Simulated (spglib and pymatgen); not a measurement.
Simulated powder pattern, Cu Kα, λ = 1.54184 Å (kinematic, ideal powder, no thermal factors, no anomalous dispersion; the 14 strongest lines at most, above 1 %, up to 2θ = 90°):

```csv
2θ (°),I/Imax (%)
13.59,15
31.03,7.5
31.55,7.9
32.05,100
34.80,53
35.27,15
41.59,7.7
42.65,15
45.21,6.9
50.03,6.9
50.73,9.4
55.31,8.7
65.27,18
68.10,11
```

**Question.** Which structure gives this pattern?
A. TbNi4Au, F-43m (No. 216), a = b = c = 6.9108 Å, α = β = γ = 90.00°
B. TbCuSb2, P4/nmm, origin choice 1 (No. 129), a = b = 4.2984 Å, c = 9.8828 Å, α = β = γ = 90.00°
C. Tb5SbAu2, I4/mcm (No. 140), a = b = 8.1528 Å, c = 13.0290 Å, α = β = γ = 90.00°
D. TbScSb, P4/nmm, origin choice 1 (No. 129), a = b = 4.3491 Å, c = 8.2080 Å, α = β = γ = 90.00°

**Answer.** C, Tb5SbAu2, I4/mcm (No. 140), a = b = 8.1528 Å, c = 13.0290 Å, α = β = γ = 90.00°

Other candidates: TbNi4Au, DFT-relaxed, Materials Project mp-1077552; TbScSb, DFT-relaxed, Materials Project mp-1071036; TbCuSb2, DFT-relaxed, Materials Project mp-22485.

The structure is the DFT-relaxed one (GGA, GGA+U or r2SCAN) of Materials Project entry mp-1179018. By spglib and pymatgen, symprec 0.01 Å.
